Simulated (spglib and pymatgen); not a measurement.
The cell below is in an arbitrary setting: basis, origin, orientation and order of atoms are not standard.

```xyz
5
Lattice="-4.2904 -5.0164 3.5177 -2.2804 -0.2607 4.8084 -4.3534 2.3093 -2.0257" Properties=species:S:1:pos:R:3 pbc="T T T"
Cl    -6.0190    -3.4821     6.5106
Cl    -6.9025    -2.2444     3.0294
Cl    -3.7506    -0.8472     4.7201
Ge    -4.8793    -3.3483     3.8709
Tl    -4.8094     0.4901     1.2115
```

Question: Determine the space group and list the independent atoms.

Answer: Monoclinic, point group m, Pearson symbol mS10; the primitive cell holds 5 atoms. Sites, in one of the equivalent choices of origin:

Space group Cm (No. 8); a = 7.590 Å, b = 7.480 Å, c = 5.322 Å, α = 90.00°, β = 91.09°, γ = 90.00°

```
atom  site  symmetry       x       y       z
----  ----  --------  ------  ------  ------
Tl      2a         m  0.4891  0.5000  0.9910
Ge      2a         m  0.4805  0.0000  0.5325
Cl      4b         1  0.2585  0.2385  0.5231
Cl      2a         m  0.0031  0.5000  0.9944
```

The structure is the DFT-relaxed one (GGA, GGA+U or r2SCAN) of Materials Project entry mp-998744. (spglib and pymatgen; tolerance 0.01 Å.)
